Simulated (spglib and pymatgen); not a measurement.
```cif
data_Gd8Li8Sn8
_chemical_formula_sum 'Li8 Gd8 Sn8'
_space_group_name_H-M_alt 'P63mc'
_space_group_IT_number 186
_space_group_name_Hall 'P 6c -2c'
_cell_length_a 9.45485
_cell_length_b 9.45485
_cell_length_c 7.45553
_cell_angle_alpha 90.000
_cell_angle_beta 90.000
_cell_angle_gamma 120.000
loop_
_atom_site_label
_atom_site_type_symbol
_atom_site_symmetry_multiplicity
_atom_site_Wyckoff_symbol
_atom_site_fract_x
_atom_site_fract_y
_atom_site_fract_z
_atom_site_occupancy
Li1 Li 6 c 0.33450 0.16725 0.21014 1
Li2 Li 2 b 0.33333 0.66667 0.33568 1
Gd1 Gd 6 c 0.02662 0.51331 0.00524 1
Gd2 Gd 2 a 0.00000 0.00000 0.49843 1
Sn1 Sn 6 c 0.16674 0.33348 0.27229 1
Sn2 Sn 2 b 0.66667 0.33333 0.23165 1
```

### Question
Do the factor-group analysis of the Γ-point phonons.

### Answer
Point group 6mm, 24 atoms in the primitive cell, 72 modes. Γ = 9A1 + 3A2 + 9B1 + 3B2 + 12E1 + 12E2. Acoustic: A1 + E1. IR active: 8A1 + 11E1. Raman active: 8A1 + 11E1 + 12E2. Silent: 3A2 + 9B1 + 3B2. (Labels as in phonopy's character tables, standard setting.)…

Coordinates from mp-1191877 of the Materials Project (computed, not measured). By spglib and pymatgen, symprec 0.01 Å.
